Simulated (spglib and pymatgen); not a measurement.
A powder of Li₆NiCl₈ is cubic.

Simulated powder pattern, Fe Kα, λ = 1.93735 Å (kinematic, ideal powder, no thermal factors, no anomalous dispersion; the 18 strongest lines at most, above 1 %, up to 2θ = 90°):

```csv
2θ (°),I/Imax (%)
19.03,58
22.01,13
31.33,12
36.91,17
38.62,53
44.89,100
49.18,3.2
50.54,5.5
55.76,4.2
59.47,13
65.36,60
68.77,10
69.88,2.6
74.27,2.5
77.50,2.0
78.57,14
82.80,20
85.95,7.2
```

Question: Index the lines and give the lattice centring and cell parameters.

Answer: With 1/d² = (h² + k² + l²)/a², the values of sin²θ stand in the ratios 3 : 4 : 8 : 11 : 12 : 16 : 19 : 20 : 24 : 27 : 32 : 35 : 36 : 40 : 43 : 44 : 48 : 51. Centring F, a = 10.148 Å, b = 10.148 Å, c = 10.148 Å, α = 90.00°, β = 90.00°, γ = 90.00°. Lines: 19.03° (111), 22.01° (200), 31.33° (220), 36.91° (311), 38.62° (222), 44.89° (400), 49.18° (331), 50.54° (420), 55.76° (422), 59.47° (511)+(333), 65.36° (440), 68.77° (531), 69.88° (442)+(600), 74.27° (620), 77.50° (533), 78.57° (622), 82.80° (444), 85.95° (551)+(711). The structure behind the pattern has space group Fm-3m (No. 225); the lines alone need not fix it.

Structure: Materials Project mp-1211124, relaxed with DFT. Worked out with spglib and pymatgen to 0.01 Å.
